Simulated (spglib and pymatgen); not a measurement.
Film: LiRh, P-6m2 (No. 187), a = b = 2.6523 Å, c = 4.3266 Å, α = β = 90.00°, γ = 120.00°.

Substrate: MgO, Fm-3m (No. 225), a = b = c = 4.1940 Å, α = β = γ = 90.00°; face (110).

Task: How well do low-index faces of LiRh match MgO (110)? Give a small common cell within about 3 % in length and 1 % in angle.

Result: This is not unique; one that fits is lattice matching after Zur and McGill, cells up to 250 Å², about 3 % in length and 1 % in angle, strain as put on the film; geometry alone, chemistry at the interface ignored.

```csv
film face,film meshes,substrate meshes,area (Å²),side 1 (Å),side 2 (Å),angle (°),strain 1 (%),strain 2 (%)
(001),30,15,186.6,9.84,18.99,87.3,+2.9,-0.7
(100),12,11,136.8,5.14,26.69,86.3,+1.2,-1.8
(110),11,18,223.9,10.27,22.39,76.7,+1.2,+1.2
(101),12,13,161.7,5.14,31.52,86.9,+1.2,+2.4
```

MgO: The structure is the DFT-relaxed one (GGA, GGA+U or r2SCAN) of Materials Project entry mp-1265.

Coordinates from mp-600561 of the Materials Project (computed, not measured). Worked out with spglib and pymatgen to 0.01 Å.
